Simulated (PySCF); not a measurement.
Gas-phase reaction: H2Te + 3 F2 ⇌ TeF6 + 2 H

Computed with PySCF (xtb for GFN2) and rigid-rotor harmonic-oscillator thermochemistry at 1 bar. † marks an energy on the PBE0/def2-TZVP geometry and frequencies; other levels use their own. Open shells (unrestricted): H (multiplicity 2); the rest are closed-shell singlets. GFN2 has no spin-polarisation term. Te: scalar-relativistic def2 core potential, no spin-orbit coupling.

GFN2-xTB gives ΔH°(298 K) = -790 kJ.

### Question
What do BLYP/def2-TZVP†, LDA/def2-TZVP†, r2SCAN/def2-TZVP† give?

### Answer
BLYP/def2-TZVP†: -895 kJ; LDA/def2-TZVP†: -1040 kJ; r2SCAN/def2-TZVP†: -1058 kJ. For scale, ΔH°(298 K) is -790 kJ at this level, -1016 kJ at ωB97M-V/def2-TZVP†, and runs from -1159 to -790 kJ over the 17 levels computed († marks an energy on the PBE0/def2-TZVP geometry).
